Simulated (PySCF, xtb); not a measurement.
2,3-dichlorobuta-1,3-diene (C4H4Cl2), SMILES ClC(C(Cl)=C)=C. One conformer was computed; it need not be the lowest.

Harmonic wavenumbers (cm⁻¹) from GFN2-xTB in xtb at its own minimum, in rising order: 33, 225, 284, 306, 375, 386, 560, 645, 655, 691, 713, 876, 882, 884, 1038, 1167, 1358, 1379, 1638, 1648, 3124, 3125, 3158, 3159.

### Question
What does B3LYP-D3(BJ)/def2-SVP run with PySCF 2.14.0 give at its own minimum? (Estimate from the structure and the level; the computed values follow.)

### Answer
62, 256, 309, 337, 410, 429, 605, 656, 680, 714, 754, 892, 914, 917, 1074, 1232, 1379, 1406, 1652, 1696, 3177, 3177, 3285, 3285. Paired by order, the mean absolute difference is 41 cm⁻¹ and the zero-point energies are 40.5 and 41.9 kcal/mol.
